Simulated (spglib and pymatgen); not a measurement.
```cif
data_H2Li4O16P4Sc2
_chemical_formula_sum 'Li4 Sc2 H2 P4 O16'
_space_group_name_H-M_alt 'P21'
_space_group_IT_number 4
_space_group_name_Hall 'P 2yb'
_cell_length_a 4.91303
_cell_length_b 8.30120
_cell_length_c 7.75950
_cell_angle_alpha 90.000
_cell_angle_beta 103.990
_cell_angle_gamma 90.000
loop_
_atom_site_label
_atom_site_type_symbol
_atom_site_symmetry_multiplicity
_atom_site_Wyckoff_symbol
_atom_site_fract_x
_atom_site_fract_y
_atom_site_fract_z
_atom_site_occupancy
Li1 Li 2 a 0.63500 0.13330 0.09270 1
Li2 Li 2 a 0.14520 0.36460 0.58710 1
Sc1 Sc 2 a 0.24870 0.00040 0.74360 1
H1 H 2 a 0.20980 0.97950 0.23500 1
P1 P 2 a 0.11900 0.34340 0.98470 1
P2 P 2 a 0.61300 0.15020 0.47440 1
O1 O 2 a 0.89090 0.32260 0.08830 1
O2 O 2 a 0.39340 0.17570 0.58640 1
O3 O 2 a 0.00640 0.93240 0.20010 1
O4 O 2 a 0.49170 0.06010 0.29860 1
O5 O 2 a 0.23910 0.18330 0.93590 1
O6 O 2 a 0.73620 0.31490 0.43480 1
O7 O 2 a 0.35710 0.45360 0.08510 1
O8 O 2 a 0.14370 0.54500 0.41500 1
```

**Question.** Compute the powder pattern for neutron radiation (λ = 1.5401 Å).

**Answer.** Simulated powder pattern, neutron, λ = 1.5401 Å (kinematic, ideal powder, no thermal factors, coherent scattering alone; the 30 strongest lines at most, above 1 %, up to 2θ = 90°):

```csv
2θ (°),I/Imax (%),hkl
15.87,100,(011)
22.23,42,(-1 1 1)
24.37,90,(101)
24.46,67,(021)
26.66,22,(111)
28.48,28,(120)
28.49,58,(-1 1 2)
29.07,32,(-1 2 1)
32.06,47,(022)
38.00,27,(-1 3 1)
38.27,33,(-2 1 1)
39.51,37,(-2 0 2)
42.17,47,(-1 3 2)
42.39,41,(-1 2 3)
43.85,65,(211)
48.12,30,(-1 4 1)
48.94,31,(033)
50.00,80,(123)
54.30,22,(231)
56.16,25,(142)
56.71,27,(051)
57.05,39,(-2 3 3)
60.76,39,(-3 2 1)
65.74,39,(-2 1 5)
66.78,21,(134)
69.82,20,(105)
71.85,26,(214)
73.06,33,(161)
73.62,21,(-3 4 1)+(322)
77.72,21,(162)+(-2 1 6)
```

Structure: Materials Project mp-1222849, relaxed with DFT. Worked out with spglib and pymatgen to 0.01 Å.
